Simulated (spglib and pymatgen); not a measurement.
Space group Immm (No. 71); a = 4.0289 Å, b = 8.3253 Å, c = 18.3366 Å, α = β = γ = 90.00°

```csv
atom,site,symmetry,x,y,z
La,4h,m2m,0.5000,0.2047,0.0000
La,4i,mm2,0.0000,0.0000,0.1644
C,4i,mm2,0.0000,0.0000,0.0387
Br,8l,m..,0.0000,0.2218,0.3344
Br,2d,mmm,0.0000,0.5000,0.0000
```

Q: Which reflections appear in the electron diffraction pattern down [112]?

A: one of each Friedel pair, out to 0.76 1/Å (kinematic intensities, thin crystal, no double diffraction; above 0.5 % of the strongest):

| hkl | g (1/Å) | d (Å) | I (%) |
|---|---|---|---|
| 1 -1 0 | 0.276 | 3.627 | 81 |
| 1 3 -2 | 0.451 | 2.218 | 11 |
| 2 -2 0 | 0.551 | 1.813 | 8.6 |
| 2 2 -2 | 0.562 | 1.779 | 2.1 |
| 1 -5 2 | 0.659 | 1.518 | 100 |
| 3 1 -2 | 0.762 | 1.312 | 17 |

The structure is the DFT-relaxed one (GGA, GGA+U or r2SCAN) of Materials Project entry mp-569873. Worked out with spglib and pymatgen to 0.01 Å.
